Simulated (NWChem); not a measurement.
# C₂H₃AlFNO; SMILES [CH3][Al]([F])[N]=C=O

```xyz
9

Al    -0.0383     0.9031    -0.0023
F     -1.5595     1.5741     0.0036
C      1.5506     1.9963    -0.0022
H      2.2272     1.7096    -0.8235
H      2.1149     1.8588     0.9350
H      1.3178     3.0668    -0.1036
N      0.0140    -0.8690    -0.0017
C      0.0092    -2.0703     0.0001
O      0.0135    -3.2380     0.0018
```
Atoms are numbered in this order, from 1.

Computed with NWChem. Geometry: optimised at PBE0/def2-SVP. GIAO values for the isolated, static molecule; σ is the absolute isotropic shielding, δ = σ(reference) − σ with the isolated reference molecule computed at the same levels (13C: tetramethylsilane, 19F: trichlorofluoromethane, 1H: tetramethylsilane, 15N: ammonia, 17O: water).

Q: What does the run give for KT2/pcSseg-1? Quantities: σ Al1 (ppm); δ F2 (ppm); δ C3 (ppm); δ H4 (rotor mean) (ppm); δ N7 (ppm); δ C8 (ppm); δ O9 (ppm).

A: 
```json
{
 "σ Al1 (ppm)": "444.8",
 "δ F2 (ppm)": "-158.0",
 "δ C3 (ppm)": "-16.4",
 "δ H4 (rotor mean) (ppm)": "-0.24",
 "δ N7 (ppm)": "50.8",
 "δ C8 (ppm)": "116.5",
 "δ O9 (ppm)": "126.9"
}
```
